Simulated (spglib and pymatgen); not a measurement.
# Tl2SnF6 in P-3m1

Space group P-3m1 (No. 164); a = 6.006 Å, b = 6.006 Å, c = 4.808 Å, α = 90.00°, β = 90.00°, γ = 120.00°

```tsv
atom	site	symmetry	x	y	z
Tl	2d	3m.	0.6667	0.3333	0.3138
Sn	1a	-3m.	0.0000	0.0000	0.0000
F	6i	.m.	0.1589	0.3178	0.2288
```

All Tl atoms are moved by 0.15 Å along [111], the rest is kept.

What space group results, and how do the sites split?

Triclinic, point group 1 (order 1, from 12), Pearson symbol aP9. (No energy is implied.) Sites in one of the equivalent settings:

Space group P1 (No. 1); a = 4.8076 Å, b = 6.0064 Å, c = 6.0064 Å, α = 120.00°, β = 90.00°, γ = 90.00°

| atom | site | symmetry | x | y | z |
|---|---|---|---|---|---|
| Tl | 1a | 1 | 0.3333 | 0.6862 | 0.3528 |
| Tl | 1a | 1 | 0.7057 | 0.3528 | 0.6862 |
| Sn | 1a | 1 | 0.0000 | 0.0000 | 0.0000 |
| F | 1a | 1 | 0.7712 | 0.8411 | 0.1589 |
| F | 1a | 1 | 0.2288 | 0.1589 | 0.8411 |
| F | 1a | 1 | 0.7712 | 0.8411 | 0.6822 |
| F | 1a | 1 | 0.2288 | 0.1589 | 0.3178 |
| F | 1a | 1 | 0.7712 | 0.3178 | 0.1589 |
| F | 1a | 1 | 0.2288 | 0.6822 | 0.8411 |

The structure is the DFT-relaxed one (GGA, GGA+U or r2SCAN) of Materials Project entry mp-10401. Analysis: spglib and pymatgen, 0.01 Å.
